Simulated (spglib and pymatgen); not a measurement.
```cif
data_O26V12
_chemical_formula_sum 'V12 O26'
_space_group_name_H-M_alt 'C2/m'
_space_group_IT_number 12
_space_group_name_Hall '-C 2y'
_cell_length_a 11.91018
_cell_length_b 3.66846
_cell_length_c 10.11823
_cell_angle_alpha 90.000
_cell_angle_beta 100.728
_cell_angle_gamma 90.000
loop_
_space_group_symop_operation_xyz
  'x, y, z'
  '-x, -y, -z'
  '-x, y, -z'
  'x, -y, z'
  'x+1/2, y+1/2, z'
  '-x+1/2, -y+1/2, -z'
  '-x+1/2, y+1/2, -z'
  'x+1/2, -y+1/2, z'
loop_
_atom_site_label
_atom_site_type_symbol
_atom_site_symmetry_multiplicity
_atom_site_Wyckoff_symbol
_atom_site_fract_x
_atom_site_fract_y
_atom_site_fract_z
_atom_site_occupancy
V1 V 4 i 0.28960 0.00000 0.63600 1
V2 V 4 i 0.41200 0.00000 0.36380 1
V3 V 4 i 0.35290 0.00000 0.00130 1
O1 O 4 i 0.38610 0.00000 0.19610 1
O2 O 4 i 0.17650 0.50000 0.19760 1
O3 O 4 i 0.06330 0.50000 0.40880 1
O4 O 4 i 0.12090 0.00000 0.61390 1
O5 O 4 i 0.24880 0.00000 0.40720 1
O6 O 2 b 0.00000 0.50000 0.00000 1
O7 O 4 i 0.18020 0.00000 0.00060 1
```

Do the factor-group analysis of the Γ-point phonons.

Point group 2/m, 19 atoms in the primitive cell, 57 modes. Γ = 18Ag + 9Bg + 10Au + 20Bu. Acoustic: Au + 2Bu. IR active: 9Au + 18Bu. Raman active: 18Ag + 9Bg. Silent: none. (Labels as in phonopy's character tables, standard setting.)

State what symmetry allows for the dielectric, piezoelectric and elastic tensors.


```
Quantity                                                                                                    Result
------------------------  ----------------------------------------------------------------------------------------
Point group                                                                                                    2/m
Centre of inversion                                                                                            yes
Chiral (Sohncke) group                                                                                          no
Spontaneous polarisation                                                                                 forbidden
Dielectric tensor                                                       4 independent; non-zero ε11, ε22, ε33, ε13
Piezoelectric tensor                                                                                      all zero
Elastic tensor            13 independent; non-zero C11, C12, C13, C15, C22, C23, C25, C33, C35, C44, C46, C55, C66
```

(Cartesian frame: b along y, a along x; Voigt indices.)

Structure: Materials Project mp-18896, relaxed with DFT. (spglib and pymatgen; tolerance 0.01 Å.)
